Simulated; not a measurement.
## Quick settings and what they miss: Al₃Zn (Pm-3m, 4 atoms in the cell)

Self-consistent single point.

```xyz
4
Lattice="3.9966 0.0000 0.0000 0.0000 3.9966 0.0000 0.0000 0.0000 3.9966" Properties=species:S:1:pos:R:3 pbc="T T T"
Al     0.0000     1.9983     1.9983
Al     1.9983     0.0000     1.9983
Al     1.9983     1.9983     0.0000
Zn     0.0000     0.0000     0.0000
```

Method of the run: PBEsol, default PAW files made with PBE (plane waves).

Base settings: basis.ecutwfc = 420 eV; kpoints.mp_grid.grid = 11 11 11; hamiltonian.xc = pbesol; hamiltonian.pseudopotentials = {kind: paw} (the program's default PAW files); scf.occupations.method = gaussian; scf.occupations.width = 0.136 eV.

Tight run (finer mesh or higher cutoff; not a proven limit): basis.ecutwfc: 420 eV → 590 eV; kpoints.mp_grid.grid: 11 11 11 → 15 15 15; scf.convergence.dr2_threshold: default (1e-07 eV) → 1e-09 eV. It gave Fermi level (on the code's own zero) 8.80 eV; pressure -0.92 GPa.

Quick runs, as changes from the base:
- A: the base itself
- B: basis.ecutwfc: 420 eV → 295 eV; kpoints.mp_grid.grid: 11 11 11 → 4 4 4; hamiltonian.xc: pbesol → lda; kpoints.mp_grid.shift: default → 0.5 0.5 0.5 [LDA (PW92)]
- C: basis.ecutwfc: 420 eV → 250 eV; kpoints.mp_grid.grid: 11 11 11 → 6 6 6; kpoints.mp_grid.shift: default → 0.5 0.5 0.5
- D: basis.ecutwfc: 420 eV → 250 eV; kpoints.mp_grid.grid: 11 11 11 → 3 3 3
- E: kpoints.mp_grid.grid: 11 11 11 → 4 4 4
- F: basis.ecutwfc: 420 eV → 210 eV; kpoints.mp_grid.grid: 11 11 11 → 8 8 8; scf.occupations.method: gaussian → cold; scf.occupations.width: 0.136 eV → 0.5 eV

Energies are extrapolated to zero smearing width, which holds to low order in the width alone.

Dashes: energy of B, another energy zero.

† marks runs with another functional, U, potentials or spin treatment: their distance from the tight run is not a convergence error alone.

The count of work is k-points × plane waves × bands × iterations; it is no time. 

Pressures in the table are the program's without its Pulay estimate, at a fixed set of plane waves; the tight run's value above holds the estimate.

The starting cell comes from a database of computed structures (which also holds hypothetical and non-ambient phases and stackings), without a prior relaxation at this level. Its lattice was rescaled by a random factor within 2.5 % of one.

| run | energy less tight (meV/atom) | pressure less tight (GPa) | count of work / tight |
|---|---|---|---|
| A | -1.4 | -0.15 | 0.21 |
| B† | – | -6.80 | 0.0091 |
| C | 381.8 | -20.39 | 0.018 |
| D | 392.7 | -21.43 | 0.0072 |
| E | 72.7 | -0.10 | 0.038 |
| F | 1377.5 | -56.39 | 0.050 |

Among the runs at the tight run's level, the energy misses run from 1.4 to 1377.5 meV/atom.

Keys are those of the program.
